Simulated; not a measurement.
# 4-layer 2H-ZrBr2 (2H stacking) in a perpendicular field, part 2 of 3

Wanted: the out-of-plane response of the 4-layer 2H-ZrBr2 (2H stacking). A positive field points along +c.

Plane-wave DFT, PBE-D3(BJ), built-in PAW (set soft_1); PAW set soft_1.

So far. Step 2 (Relaxing the slab): The lattice constant a goes from 3.798 to 3.517 Å.

## Step 3: Atoms held, field 0

A sawtooth potential applies the field, turning back in the middle of the vacuum. With the dipole correction the typed value is the field outside the slab. The induced dipole is small, so the SCF threshold is tight.

The cell differs from the one that the last finished run ended in (c 80.166 → 42.220 Å).

Input file input.yaml:

```yaml
crystal:
  lattice:
    - [3.5166701978, 0.0, 0.0]
    - [-1.7583350989, 3.045525728, 0.0]
    - [0.0, 0.0, 42.220466328]
  atoms:
    - { symbol: Br, position: [0.3333333333, 0.6666666667, 0.2131667597] }
    - { symbol: Zr, position: [0.0, 0.0, 0.256668358] }
    - { symbol: Br, position: [0.3333333333, 0.6666666667, 0.3000606707] }
    - { symbol: Br, position: [0.0, 0.0, 0.3755343114] }
    - { symbol: Zr, position: [0.3333333333, 0.6666666667, 0.4188920447] }
    - { symbol: Br, position: [0.0, 0.0, 0.4622462229] }
    - { symbol: Br, position: [0.3333333333, 0.6666666667, 0.5377537771] }
    - { symbol: Zr, position: [0.0, 0.0, 0.5811079553] }
    - { symbol: Br, position: [0.3333333333, 0.6666666667, 0.6244656886] }
    - { symbol: Br, position: [0.0, 0.0, 0.6999393293] }
    - { symbol: Zr, position: [0.3333333333, 0.6666666667, 0.743331642] }
    - { symbol: Br, position: [0.0, 0.0, 0.7868332403] }
kpoints:
  mp_grid: { grid: [12, 12, 1] }
  band_path:
    path: [[0, 0, 0], [0.5, 0, 0], [0.33333333, 0.33333333, 0], [0, 0, 0]]
    npoints: 16
hamiltonian:
  xc: pbe
  dispersion: d3bj
  pseudopotentials: { kind: paw, paw: { folder: soft_1 } }
scf:
  occupations: { method: fermi_dirac, width: 0.02585 }
  convergence: { dr2_threshold: 1.0e-10 }
efield:
  axis: 3
  dipole_correction: true
  ramp_position: 0.97
  ramp_width: 0.06
  amplitude: 0
output:
  dos: { projected: true, e_range: [-6, 5] }
  write_potential: true
  write_density: true
  volumetric_format: npy
  elf: true
```

Started as:

```bash
dft run input.yaml --threads 4 --pin off --max-ram 12288MiB --backend cpu --events-out ev --progress --plain --runs-dir out
```

Numbers of over 12 decimals in the logs are rounded to 6 here.

Log:

```text
[...]
Crystal: 12 atoms, lattice volume = 452.186 Å³
Basis set: ecut = 420 eV, 8775 PW (Γ)
Bands: 64, of which v1, the nominal top of the filled ones, is band 52 counted from 1 (51 counted from 0)
Symmetry: 6 space group operations
k-points: 19 of 144 (time reversal used)
[...]
SCF iter   1: F=—  HF=-39022.194787 eV  |F-HF|=—  |Δ(HF+E_count)|=         —  Δρ=2.03e-2  dr2=7.48e0  ethr=3.10e-3  p=0.000 e·Å  D=1.64e-13 V/Å  ΔV_dip=-0.00 eV  dr2_dipole=1.49e-7  V_vac-E_F(+/−)=5.24/5.24 eV  ⟨swp⟩=7.2  Hψ=5098  notcnv=0
efield: sawtooth ramp at fractional position 0.9700 (set: `efield.ramp_position`, or a place that a band, a saddle search or an elastic batch's reference lends), width 0.0600; the density the first Hamiltonian is built on has a dipole p = 0.000 e·Å; the dipole correction subtracts the counter field D = 1.64e-13 V/Å, which shifts the + side's vacuum level by -0.00 eV against the − side's; the planar-averaged density in the ramp window peaks in size at 3.4e-7 e/Å³
[...]
SCF iter   2: F=—  HF=-39020.790705 eV  |F-HF|=—  |Δ(HF+E_count)|=    1.40e0  Δρ=1.10e-2  dr2=8.05e-1  ethr=3.10e-3  p=0.000 e·Å  D=3.78e-5 V/Å  ΔV_dip=-0.00 eV  dr2_dipole=2.13e-8  V_vac-E_F(+/−)=4.07/4.07 eV  ⟨swp⟩=2.8  Hψ=2120  notcnv=0  defer=94
[...]
SCF iter  13: F=-39020.620996 eV  HF=-39020.620996 eV  |F-HF|=4.37e-11  |Δ(HF+E_count)|=  2.18e-11  Δρ=2.32e-8  dr2=5.99e-12  ethr=1.00e-12  p=-0.000 e·Å  D=-4.25e-8 V/Å  ΔV_dip=0.00 eV  dr2_dipole=1.73e-13  V_vac-E_F(+/−)=3.32/3.32 eV  ⟨swp⟩=2.2  Hψ=2211  notcnv=0
SCF 1 converged in 13 iterations: F = -39020.620996 eV  dr2 = 5.99e-12
[...]
NSCF: frozen V_eff on 49 k-points
efield: sawtooth ramp at fractional position 0.9700 (kept from the solve that this one continues, or follows in the run), width 0.0600; the density the first Hamiltonian is built on has a dipole p = -0.000 e·Å; the dipole correction subtracts the counter field D = -4.25e-8 V/Å, which shifts the + side's vacuum level by +0.00 eV against the − side's; the planar-averaged density in the ramp window peaks in size at 7.1e-7 e/Å³
WARN: The output density's exchange-correlation potential varies sharply where the density is thin. Do not read a vacuum level from v_tot or v_xc, or from such a field of the output density. On a cell that repeats whose density bears no net charge and no dipole along the vacuum's axis use v_es (v_loc + v_h of the components); under efield.dipole_correction with no amplitude use v_es + v_field, which holds any externa [...]
SCF converged after 13 iterations
Free energy (F): -39020.620996 eV
[...]
Internal energy: -39020.620996 eV  (E = F + TS)
E sigma→0 (E₀):  -39020.620996 eV
Entropy (-TS):   -0.000000 eV (-0.000 meV/atom)
Fermi energy:    5.263184 eV
Dipole field:    D = 0.000000 V/Å  (p = 0.000001 e·Å, saw-weighted, corrected)
Work function:   Φ+ = 3.3210 eV   Φ− = 3.3211 eV
Levels:          The Fermi level and band energies are counted from a zero that moves with the ramp; work functions are not
[...]
--- Band table (eV; the first three rows and the last of 19) ---
  k-point 0: bands = [... 48 lower, 4.0774, 4.2137, 4.3839, 4.5092, 6.0389, 6.0389, 6.0612, 6.0612, ... 8 higher]
  k-point 1: bands = [... 48 lower, 4.1246, 4.2327, 4.3651, 4.4602, 5.9470, 5.9602, 5.9915, 6.0213, ... 8 higher]
  k-point 2: bands = [... 48 lower, 4.1832, 4.2186, 4.2561, 4.2785, 5.7172, 5.7989, 5.9316, 6.0696, ... 8 higher]
  k-point 18: bands = [... 48 lower, 4.8704, 4.8969, 4.9314, 4.9601, 6.5893, 6.7700, 6.8678, 6.8678, ... 8 higher]
```

Elapsed: 21 s, on 4 threads of AMD EPYC 9R14 (Zen 4), shared host; peak memory 1.6 GiB; 83 s of CPU time.

Reading the cycles: dr2 is the Hartree energy of the density residual (eV), the measure of convergence; HF is the Harris–Foulkes estimate of the energy, which meets the free energy F at convergence.

Numbers from this step:

* dipole along the normal: 8.23e-7 e·Å
* gap along the path: 0.6043 eV
* smallest direct gap along the path: 1.352 eV
* ionisation energy, upper face: 3.624 eV
* electron affinity, upper face: 3.020 eV
* gap, the smaller of path and mesh: 0.6043 eV

Running mean over a fixed 2.8 Å (it still follows the layers) of the planar mean; the ramp of the sawtooth is left out. Electron's electrostatic potential energy less the Fermi level against z:

```
z (Å)  electron's electrostatic potential energy less the Fermi level (eV)
    4                                                                 3.32
    5                                                                 3.32
    6                                                                 3.29
    7                                                                 2.47
    8                                                                -2.14
    9                                                                -5.80
   10                                                                -10.3
   11                                                                -9.20
   12                                                                -9.46
   13                                                                -4.48
   14                                                                -1.83
   15                                                                -3.06
   16                                                                -6.63
   17                                                                -10.3
   18                                                                -9.52
   19                                                                -8.73
   20                                                                -4.04
   21                                                                -1.63
   22                                                                -3.48
   23                                                                -7.50
   24                                                                -10.0
   25                                                                -9.88
   26                                                                -7.90
   27                                                                -3.65
   28                                                                -1.58
   29                                                                -3.86
   30                                                                -8.36
   31                                                                -9.67
   32                                                                -10.1
   33                                                                -7.00
   34                                                                -3.02
   35                                                                 1.72
   36                                                                 3.25
   37                                                                 3.32
   38                                                                 3.32
```

The density of states has structure finer than the step of the table below, so its rows give means over 0.25 eV, whole bins alone (the curve runs from -6 to 1.14 eV). Peaks (eV: height): -5.860: 22.7, -4.980: 27.4, -4.900: 28.3, -1.090: 23.7, 0.640: 9.94.

The density of states by energy, zero at the Fermi level of the run, which the smearing sets inside the gap; means over each step:

```
energy (eV)  density of states (states/eV a cell)
      -5.75                                  13.8
      -5.50                                  10.2
      -5.25                                  13.1
      -5.00                                  22.5
      -4.75                                  18.5
      -4.50                                  14.7
      -4.25                                  16.5
      -4.00                                  8.76
      -3.75                                 0.806
      -3.50                                     0
      -3.25                                     0
      -3.00                                     0
      -2.75                                     0
      -2.50                                     0
      -2.25                                     0
      -2.00                                     0
      -1.75                                     0
      -1.50                                  2.82
      -1.25                                  11.8
      -1.00                                  12.3
      -0.75                                  3.40
      -0.50                                  1.78
      -0.25                                0.0560
       0.00                                     0
       0.25                                 0.142
       0.50                                  4.13
       0.75                                  7.12
       1.00                                  7.18
```

Projected DOS per atom over height of the atomic layer and energy from the Fermi level. Layers: Br Zr Br Br Zr Br Br Zr Br Br Zr Br from below.

Values in states/eV, 22 rows by 12 columns, each cell a mean:
```
0.16 1.36 0.14 0.16 1.44 0.16 0.16 1.44 0.16 0.14 1.36 0.16
0.18 1.29 0.16 0.15 1.19 0.16 0.16 1.19 0.15 0.16 1.29 0.18
0.05 0.38 0.05 0.05 0.42 0.05 0.05 0.42 0.05 0.05 0.38 0.05
0.00 0.00 0.00 0.00 0.00 0.00 0.00 0.00 0.00 0.00 0.00 0.00
0.00 0.05 0.00 0.00 0.05 0.00 0.00 0.05 0.00 0.00 0.05 0.00
0.02 0.53 0.02 0.02 0.53 0.02 0.02 0.53 0.02 0.02 0.53 0.02
0.11 1.93 0.12 0.11 1.91 0.11 0.11 1.91 0.11 0.12 1.93 0.11
0.15 2.56 0.14 0.14 2.51 0.14 0.14 2.51 0.14 0.14 2.56 0.15
0.02 0.19 0.01 0.02 0.27 0.02 0.02 0.27 0.02 0.01 0.19 0.02
0.00 0.00 0.00 0.00 0.00 0.00 0.00 0.00 0.00 0.00 0.00 0.00
0.00 0.00 0.00 0.00 0.00 0.00 0.00 0.00 0.00 0.00 0.00 0.00
0.00 0.00 0.00 0.00 0.00 0.00 0.00 0.00 0.00 0.00 0.00 0.00
0.00 0.00 0.00 0.00 0.00 0.00 0.00 0.00 0.00 0.00 0.00 0.00
0.00 0.00 0.00 0.00 0.00 0.00 0.00 0.00 0.00 0.00 0.00 0.00
0.00 0.00 0.00 0.00 0.00 0.00 0.00 0.00 0.00 0.00 0.00 0.00
0.48 0.13 0.36 0.36 0.11 0.36 0.36 0.11 0.36 0.36 0.13 0.48
1.81 0.41 1.76 1.76 0.41 1.76 1.76 0.41 1.76 1.76 0.41 1.81
1.56 0.32 1.66 1.76 0.34 1.77 1.77 0.34 1.76 1.66 0.32 1.56
2.28 0.60 2.53 2.41 0.65 2.37 2.37 0.65 2.41 2.53 0.60 2.28
1.68 0.51 1.68 1.55 0.50 1.58 1.58 0.50 1.55 1.68 0.51 1.68
1.28 0.34 1.00 1.02 0.34 1.09 1.09 0.34 1.02 1.00 0.34 1.28
1.70 0.57 1.41 1.55 0.53 1.50 1.50 0.53 1.55 1.41 0.57 1.70
```
Columns: height of the atomic layer (Å) from 9 to 33.2 (not evenly spaced); rows upwards: energy from the Fermi level (eV) from -5.96 to 1.15.

The electronic bands at the labelled points (eV, zero at the Fermi level of the run, which the smearing sets inside the gap):

```
  point  band 49  band 50  band 51  band 52  band 53  band 54  band 55  band 56
      Γ    -1.19    -1.05    -0.88    -0.75     0.78     0.78     0.80     0.80
halfway    -1.26    -1.23    -1.19    -1.16     0.58     0.69     0.86     1.04
      M    -1.55    -1.49    -1.43    -1.38     1.57     1.69     1.88     1.93
halfway    -1.01    -0.97    -0.91    -0.87     1.68     1.79     1.82     1.84
      K    -0.39    -0.37    -0.33    -0.30     1.33     1.51     1.60     1.60
halfway    -1.14    -1.11    -1.09    -1.07     0.35     0.49     0.68     0.88
      Γ    -1.19    -1.05    -0.88    -0.75     0.78     0.78     0.80     0.80
```

ELF in the ca plane at fractional y = 0.667, with atoms of Br and Zr within 0.2 Å of it. It is the smooth field of the valence electrons, not physical close to the nuclei.

Values, 5 rows by 16 columns, each cell a mean:
```
0.00 0.00 0.00 0.00 0.00 0.01 0.11 0.20 0.14 0.26 0.16 0.16 0.06 0.68 0.76 0.31
0.00 0.00 0.00 0.00 0.00 0.11 0.48 0.61 0.22 0.19 0.50 0.56 0.11 0.52 0.64 0.24
0.00 0.00 0.00 0.00 0.03 0.40 0.84 0.60 0.52 0.27 0.69 0.73 0.38 0.10 0.20 0.56
0.00 0.00 0.00 0.00 0.04 0.45 0.82 0.34 0.56 0.32 0.55 0.59 0.45 0.04 0.15 0.62
0.00 0.00 0.00 0.00 0.01 0.23 0.72 0.80 0.34 0.19 0.72 0.79 0.21 0.33 0.46 0.31
```
Columns run along c (16.0 Å, from fractional 0.05 to 0.42 of the cell), rows up along a (3.5 Å). Atoms in or near the plane, at fractional coordinates: Br at (0.21, 0.33), Br at (0.30, 0.33), Zr at (0.42, 0.33).

Valence density in the ca plane at fractional y = 0.667, with atoms of Br and Zr within 0.2 Å of it. It is the smooth field of the valence electrons, not physical close to the nuclei.

Ten steps, logarithmic in the rise over the least value, from '0' (0.0 e/Å³) to '9' (4.1 e/Å³), each cell a mean:
```
00000000000000000123333455433332111134555433
00000000000000000112223455432222111134555433
00000000000000001234443344433443211123454434
00000000000000002356665433345666421112343456
00000000000000013567776433356777642111233589
00000000000000013675066433457506642111223699
00000000000000013576576433457657642111223689
00000000000000012467765433356776531112333468
00000000000000001245554344344554321123444445
```
Columns run along c (16.0 Å, from fractional 0.05 to 0.42 of the cell), rows up along a (3.5 Å). Atoms in or near the plane, at fractional coordinates: Br at (0.21, 0.33), Br at (0.30, 0.33), Zr at (0.42, 0.33).

Electrostatic potential energy in the ca plane at fractional y = 0.667, with atoms of Br and Zr within 0.2 Å of it. With pseudopotentials it is smooth inside the atoms' cores, unlike the true potential.

Values in eV, 5 rows by 16 columns, each cell a mean:
```
  9   9   9   9   9   8   8   6  -1  -5   5   7   8   4   1   4
  9   9   9   9   9   8   6   1   1  -1   2   3   8   6   3  -1
  9   9   9   9   9   8 -11 -40  -1   4 -27 -28   6   8   4 -30
  9   9   9   9   9   8 -18 -51  -3   4 -36 -38   6   8   4 -38
  9   9   9   9   9   8   2 -11   2   1  -6  -5   7   7   4 -10
```
Columns run along c (16.0 Å, from fractional 0.05 to 0.42 of the cell; values clipped at the 3rd and 97th percentile), rows up along a (3.5 Å). Atoms in or near the plane, at fractional coordinates: Br at (0.21, 0.33), Br at (0.30, 0.33), Zr at (0.42, 0.33).

The gap is 0.60 eV, with the valence edge 3.62 eV and the conduction edge 3.02 eV under the upper vacuum level.

## Step 4: Single point, field 0.1 V/Å

input.yaml: that of step 3 with these lines changed.

```diff
@@ -35,5 +35,4 @@
   ramp_width: 0.06
-  amplitude: 0
+  amplitude: 0.1
 output:
-  dos: { projected: true, e_range: [-6, 5] }
   write_potential: true
@@ -41,2 +40 @@
   volumetric_format: npy
-  elf: true
```

Log:

```text
[...]
Crystal: 12 atoms, lattice volume = 452.186 Å³
Basis set: ecut = 420 eV, 8775 PW (Γ)
Bands: 64, of which v1, the nominal top of the filled ones, is band 52 counted from 1 (51 counted from 0)
Symmetry: 6 space group operations
k-points: 19 of 144 (time reversal used)
[...]
k-point 0: bands = [... 48 lower, 3.9759, 4.2179, 4.3976, 4.5916, 5.8613, 5.8613, 6.0076, 6.0076, ... 8 higher]
  k-point 1: bands = [... 48 lower, 4.0103, 4.2274, 4.3851, 4.5586, 5.7547, 5.9149, 5.9206, 6.0603, ... 8 higher]
  k-point 2: bands = [... 48 lower, 4.0137, 4.1683, 4.3075, 4.4455, 5.5909, 5.8048, 5.9665, 6.1031, ... 8 higher]
  k-point 18: bands = [... 48 lower, 4.7016, 4.8423, 4.9820, 5.1314, 6.5176, 6.6618, 6.7704, 6.7978, ... 8 higher]
[key lines of the parts left out:]
SCF converged after 13 iterations
Free energy (F): -39020.627437 eV
Fermi energy:    5.293940 eV
Dipole field:    D = 0.051609 V/Å  (p = 0.128968 e·Å, saw-weighted, corrected)
```

Run time: 21 s. Hardware: 4 threads; peak memory 1.4 GiB; 81 s of CPU time.

The dipole is 0.129 e·Å, and the gap 0.332 eV.

## Step 5: Atoms held, field -0.1 V/Å

input.yaml: that of step 4 with these lines changed.

```diff
@@ -35,3 +35,3 @@
   ramp_width: 0.06
-  amplitude: 0.1
+  amplitude: -0.1
 output:
```

Log:

```text
[...]
Crystal: 12 atoms, lattice volume = 452.186 Å³
Basis set: ecut = 420 eV, 8775 PW (Γ)
Bands: 64, of which v1, the nominal top of the filled ones, is band 52 counted from 1 (51 counted from 0)
Symmetry: 6 space group operations
k-points: 19 of 144 (time reversal used)
[...]
k-point 0: bands = [... 48 lower, 3.9759, 4.2179, 4.3976, 4.5916, 5.8613, 5.8613, 6.0076, 6.0076, ... 8 higher]
  k-point 1: bands = [... 48 lower, 4.0103, 4.2274, 4.3851, 4.5586, 5.7547, 5.9149, 5.9206, 6.0603, ... 8 higher]
  k-point 2: bands = [... 48 lower, 4.0137, 4.1683, 4.3075, 4.4455, 5.5909, 5.8048, 5.9665, 6.1031, ... 8 higher]
  k-point 18: bands = [... 48 lower, 4.7016, 4.8423, 4.9820, 5.1314, 6.5176, 6.6618, 6.7704, 6.7978, ... 8 higher]
[key lines of the parts left out:]
SCF converged after 13 iterations
Free energy (F): -39020.627437 eV
Fermi energy:    5.293940 eV
Dipole field:    D = -0.051609 V/Å  (p = -0.128968 e·Å, saw-weighted, corrected)
```

It took 21 s on 4 threads; peak memory 1.4 GiB; 81 s of CPU time.

The dipole is -0.129 e·Å, and the gap 0.332 eV.

## Step 6: Single point, field 0.2 V/Å

input.yaml: that of step 5 with these lines changed.

```diff
@@ -35,3 +35,3 @@
   ramp_width: 0.06
-  amplitude: -0.1
+  amplitude: 0.2
 output:
```

Log:

```text
[...]
Crystal: 12 atoms, lattice volume = 452.186 Å³
Basis set: ecut = 420 eV, 8775 PW (Γ)
Bands: 64, of which v1, the nominal top of the filled ones, is band 52 counted from 1 (51 counted from 0)
Symmetry: 6 space group operations
k-points: 19 of 144 (time reversal used)
[...]
k-point 0: bands = [... 48 lower, 3.8755, 4.1981, 4.4294, 4.6789, 5.7410, 5.7410, 5.9735, 5.9735, ... 8 higher]
  k-point 1: bands = [... 48 lower, 3.9041, 4.2006, 4.4212, 4.6542, 5.6321, 5.7950, 5.8864, 6.0273, ... 8 higher]
  k-point 2: bands = [... 48 lower, 3.8936, 4.1338, 4.3474, 4.5586, 5.4808, 5.7797, 5.9835, 6.0046, ... 8 higher]
  k-point 18: bands = [... 48 lower, 4.5825, 4.8081, 5.0216, 5.2432, 6.4363, 6.5404, 6.7561, 6.7638, ... 8 higher]
[key lines of the parts left out:]
SCF converged after 16 iterations
Free energy (F): -39020.647167 eV
Fermi energy:    5.298705 eV
Dipole field:    D = 0.107668 V/Å  (p = 0.269057 e·Å, saw-weighted, corrected)
```

It took 22 s on 4 threads; peak memory 1.4 GiB.

The dipole is 0.269 e·Å, and the gap 0.120 eV.

(Continued in part 3 of 3.)

[Logs are printed without paths, hosts, clocks, repeated set-up lines and the standing remarks that a program may print on its own settings, such as how far it seeks lower states.]

[Hosts, paths, dates, database ids (printed as entryN), source tags and the programs' standing remarks are cut or masked in the printed files.]

[Maps of the electrostatic potential energy from the program leave out the sawtooth potential of an applied field or a dipole correction, so their vacuum need not be flat; planar profiles and work functions include it.]
